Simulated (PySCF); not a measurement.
Gas-phase reaction: SnS + 6 F → SnF2 + SF4

Computed with PySCF and rigid-rotor harmonic-oscillator thermochemistry at 1 bar. † marks an energy on the PBE0/def2-TZVP geometry and frequencies; other levels use their own. Open shells (unrestricted): F (multiplicity 2); the rest are closed-shell singlets. Spin-orbit splitting is ignored; it lowers the true energy and changes the entropy of F. Sn: scalar-relativistic def2 core potential, no spin-orbit coupling.

ωB97X-V/def2-TZVP† gives ΔH°(298 K) = -1902 kJ.

Question: What do ωB97M-V/def2-TZVP†, PBE0/def2-TZVP, M06-2X/def2-TZVP† give?

Answer: ωB97M-V/def2-TZVP†: -1905 kJ; PBE0/def2-TZVP: -1847 kJ; M06-2X/def2-TZVP†: -1883 kJ. For scale, ΔH°(298 K) is -1902 kJ at this level, -1905 kJ at ωB97M-V/def2-TZVP†, and runs from -2482 to -1004 kJ over the 18 levels computed.
